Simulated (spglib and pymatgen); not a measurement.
Simulated powder pattern, Cu Kα, λ = 1.54184 Å (kinematic, ideal powder, no thermal factors, no anomalous dispersion; the 14 strongest lines at most, above 1 %, up to 2θ = 90°):

```
2θ (°)  I/Imax (%)
------  ----------
4.83            23
9.68           5.7
14.54           52
29.31          6.4
33.28          100
42.27           52
52.84           27
54.56           23
55.11          8.6
63.90           14
69.88           11
79.40          7.5
84.73           12
87.48           12
```

Problem. Pick the candidate that matches the pattern.
(A) NaTiS2, P-3m1 (No. 164), a = b = 3.5574 Å, c = 6.7208 Å, α = β = 90.00°, γ = 120.00°
(B) Ti3(SeS2)2, P3m1 (No. 156), a = b = 3.4649 Å, c = 18.2812 Å, α = β = 90.00°, γ = 120.00°
(C) TaTiSe4, P2/m (No. 10), a = 6.1401 Å, b = 3.5379 Å, c = 6.3871 Å, α = γ = 90.00°, β = 90.11°
(D) Ti3(TeSe)2, C2/m (No. 12), a = 13.9548 Å, b = 3.7837 Å, c = 6.7772 Å, α = γ = 90.00°, β = 117.09°

Solution. B, Ti3(SeS2)2, P3m1 (No. 156), a = b = 3.4649 Å, c = 18.2812 Å, α = β = 90.00°, γ = 120.00°

Other candidates: Ti3(TeSe)2, DFT-relaxed, Materials Project mp-1217118; TaTiSe4, DFT-relaxed, Materials Project mp-1217829; NaTiS2, DFT-relaxed, Materials Project mp-752947.

Coordinates from mp-1217140 of the Materials Project (computed, not measured). Worked out with spglib and pymatgen to 0.01 Å.
